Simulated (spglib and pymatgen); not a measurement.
HoAlGe: a form to analyse

The cell below is in an arbitrary setting: basis, origin, orientation and order of atoms are not standard.

```xyz
6
Lattice="-2.0057 5.1926 0.0000 0.0000 10.3852 5.7216 4.0113 0.0000 0.0000" Properties=species:S:1:pos:R:3 pbc="T T T"
Al     1.5235     6.6125     1.0918
Al    -0.4822    11.8051     3.9526
Ge     3.5291     5.5114     2.5222
Ge     1.5235    12.9061     5.3830
Ho     1.5235     9.8328     5.3830
Ho    -0.4822     8.5847     2.5222
```

Task: What is the symmetry of this crystal? Give space group, standard cell and sites.

Result: Orthorhombic, point group mmm, Pearson symbol oS12; the primitive cell holds 6 atoms. Sites, in one of the equivalent choices of origin:

Space group Cmcm (No. 63); a = 4.011 Å, b = 10.385 Å, c = 5.722 Å, α = β = γ = 90.00°

| atom | site | symmetry | x | y | z |
|---|---|---|---|---|---|
| Ho | 4c | m2m | 0.0000 | 0.6899 | 0.2500 |
| Al | 4a | 2/m.. | 0.0000 | 0.0000 | 0.0000 |
| Ge | 4c | m2m | 0.0000 | 0.3940 | 0.2500 |

Structure: Materials Project mp-1077785, relaxed with DFT. Analysis: spglib and pymatgen, 0.01 Å.
